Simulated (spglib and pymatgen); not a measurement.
```cif
data_Ir6Y10
_chemical_formula_sum 'Y10 Ir6'
_space_group_name_H-M_alt 'P63/mcm'
_space_group_IT_number 193
_space_group_name_Hall '-P 6c 2'
_cell_length_a 8.35001
_cell_length_b 8.35001
_cell_length_c 6.24881
_cell_angle_alpha 90.000
_cell_angle_beta 90.000
_cell_angle_gamma 120.000
loop_
_atom_site_label
_atom_site_type_symbol
_atom_site_symmetry_multiplicity
_atom_site_Wyckoff_symbol
_atom_site_fract_x
_atom_site_fract_y
_atom_site_fract_z
_atom_site_occupancy
Y1 Y 4 d 0.33333 0.66667 0.00000 1
Y2 Y 6 g 0.25854 0.25854 0.75000 1
Ir1 Ir 6 g 0.39098 0.39098 0.25000 1
```

**Question.** How many optical modes are there at Γ, of which symmetry, and which show in IR and Raman spectra?

**Answer.** Point group 6/mmm, 16 atoms in the primitive cell, 48 modes. Γ = 2A1g + 3A2g + B1g + 2B2g + 3E1g + 5E2g + 3A2u + 3B1u + 2B2u + 5E1u + 3E2u. Acoustic: A2u + E1u. IR active: 2A2u + 4E1u. Raman active: 2A1g + 3E1g + 5E2g. Silent: 3A2g + B1g + 2B2g + 3B1u + 2B2u + 3E2u. (Labels as in phonopy's character tables, standard setting.)

**Question.** State what symmetry allows for the dielectric, piezoelectric and elastic tensors.

**Answer.** 
| Item | Value |
|---|---|
| Point group | 6/mmm |
| Centre of inversion | yes |
| Chiral (Sohncke) group | no |
| Spontaneous polarisation | forbidden |
| Dielectric tensor | 2 independent; non-zero ε11, ε22, ε33 |
| Piezoelectric tensor | all zero |
| Elastic tensor | 5 independent; non-zero C11, C12, C13, C22, C23, C33, C44, C55, C66 |

(Cartesian frame: a along x, b in the xy plane; Voigt indices.)

Structure: Materials Project mp-1189119, relaxed with DFT. Worked out with spglib and pymatgen to 0.01 Å.
